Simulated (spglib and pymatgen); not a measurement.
A powder of Mo$_{2}$SeS$_{3}$ is trigonal.

Simulated powder pattern, Fe Kα, λ = 1.93735 Å (kinematic, ideal powder, no thermal factors, no anomalous dispersion; the 18 strongest lines at most, above 1 %, up to 2θ = 90°):

| 2θ (°) | I/Imax (%) |
|---|---|
| 3.15 | 100 |
| 6.31 | 8.1 |
| 9.47 | 1.5 |
| 15.82 | 7.2 |
| 19.01 | 1.3 |
| 40.70 | 1.9 |
| 48.61 | 4.6 |
| 59.86 | 2.5 |
| 74.06 | 1.3 |

Problem. Index the lines and give the lattice centring and cell parameters.

Solution. Centring P, a = b = 3.217 Å, c = 35.195 Å, α = β = 90.00°, γ = 120.00°. Lines: 3.15° (0001), 6.31° (0002), 9.47° (0003), 15.82° (0005), 19.01° (0006), 40.70° (1 0 -1 0), 48.61° (0 1 -1 8)+(1 0 -1 8), 59.86° (0 1 -1 13)+(1 0 -1 13), 74.06° (1 1 -2 0). The structure behind the pattern has space group P3m1 (No. 156); the lines alone need not fix it.

Structure: Materials Project mp-1027608, relaxed with DFT. (spglib and pymatgen; tolerance 0.01 Å.)
